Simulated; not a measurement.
Molecule: PbF₂, net charge -1, doublet state. 
Structure (B3LYP-D3(BJ)/def2-TZVP minimum search):
```
Pb
F 1 2.1578
F 1 2.1578 2 98.28
```
Charge -1, spin multiplicity 2.

Basis-set convergence of Hartree-Fock and MP2 correlation energies (hartree) with the program. Correlated levels leave the core frozen unless marked. UHF or UKS for open shells. No spin-orbit coupling. Frozen are the shells of the preceding noble gas and the d and f shells that filled before the atom's block. Past Kr the def2 sets carry scalar-relativistic core potentials. This anion needs diffuse functions, which these sets lack.

```csv
basis,functions,E(HF),"E(corr, MP2)"
def2-SVP,54,-390.61421,-0.43588
def2-TZVPP,112,?,?
```

Q: What belongs in the gaps?

A: 
- def2-TZVPP, E(HF): -390.89199
- def2-TZVPP, E(corr, MP2): -0.59484
